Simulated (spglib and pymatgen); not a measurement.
Space group Pc (No. 7); a = 16.746 Å, b = 5.406 Å, c = 5.447 Å, α = γ = 90.00°, β = 99.32°

```
atom  site  symmetry       x       y       z
----  ----  --------  ------  ------  ------
Ti      2a         1  0.0033  0.2479  0.0518
Ti      2a         1  0.2569  0.2478  0.1849
Ti      2a         1  0.7446  0.2496  0.9286
Bi      2a         1  0.1334  0.7486  0.0760
Bi      2a         1  0.4223  0.7277  0.2046
Bi      2a         1  0.8681  0.2523  0.4424
Bi      2a         1  0.5766  0.2291  0.2849
O       2a         1  0.0229  0.5275  0.3129
O       2a         1  0.5013  0.4924  0.0157
O       2a         1  0.1204  0.1755  0.1568
O       2a         1  0.3626  0.3099  0.2447
O       2a         1  0.2216  0.5303  0.4062
O       2a         1  0.2502  0.0512  0.4970
O       2a         1  0.9872  0.0374  0.3579
O       2a         1  0.4995  0.0078  0.5153
O       2a         1  0.8868  0.3167  0.0391
O       2a         1  0.6396  0.1930  0.8809
O       2a         1  0.7812  0.0200  0.6922
O       2a         1  0.7555  0.4601  0.2364
```

Q: Generate every atomic position in the conventional cell.

A: 38 atoms, in fractional coordinates:

| atom | x | y | z |
|---|---|---|---|
| Ti | 0.0033 | 0.2479 | 0.0518 |
| Ti | 0.0033 | 0.7521 | 0.5518 |
| Ti | 0.2569 | 0.2478 | 0.1849 |
| Ti | 0.2569 | 0.7522 | 0.6849 |
| Ti | 0.7446 | 0.2496 | 0.9286 |
| Ti | 0.7446 | 0.7504 | 0.4286 |
| Bi | 0.1334 | 0.2514 | 0.5760 |
| Bi | 0.1334 | 0.7486 | 0.0760 |
| Bi | 0.4223 | 0.2723 | 0.7046 |
| Bi | 0.4223 | 0.7277 | 0.2046 |
| Bi | 0.8681 | 0.2523 | 0.4424 |
| Bi | 0.8681 | 0.7477 | 0.9424 |
| Bi | 0.5766 | 0.2291 | 0.2849 |
| Bi | 0.5766 | 0.7709 | 0.7849 |
| O | 0.0229 | 0.4725 | 0.8129 |
| O | 0.0229 | 0.5275 | 0.3129 |
| O | 0.5013 | 0.4924 | 0.0157 |
| O | 0.5013 | 0.5076 | 0.5157 |
| O | 0.1204 | 0.1755 | 0.1568 |
| O | 0.1204 | 0.8245 | 0.6568 |
| O | 0.3626 | 0.3099 | 0.2447 |
| O | 0.3626 | 0.6901 | 0.7447 |
| O | 0.2216 | 0.4697 | 0.9062 |
| O | 0.2216 | 0.5303 | 0.4062 |
| O | 0.2502 | 0.0512 | 0.4970 |
| O | 0.2502 | 0.9488 | 0.9970 |
| O | 0.9872 | 0.0374 | 0.3579 |
| O | 0.9872 | 0.9626 | 0.8579 |
| O | 0.4995 | 0.0078 | 0.5153 |
| O | 0.4995 | 0.9922 | 0.0153 |
| O | 0.8868 | 0.3167 | 0.0391 |
| O | 0.8868 | 0.6833 | 0.5391 |
| O | 0.6396 | 0.1930 | 0.8809 |
| O | 0.6396 | 0.8070 | 0.3809 |
| O | 0.7812 | 0.0200 | 0.6922 |
| O | 0.7812 | 0.9800 | 0.1922 |
| O | 0.7555 | 0.4601 | 0.2364 |
| O | 0.7555 | 0.5399 | 0.7364 |

Structure: Materials Project mp-723064, relaxed with DFT. By spglib and pymatgen, symprec 0.01 Å.
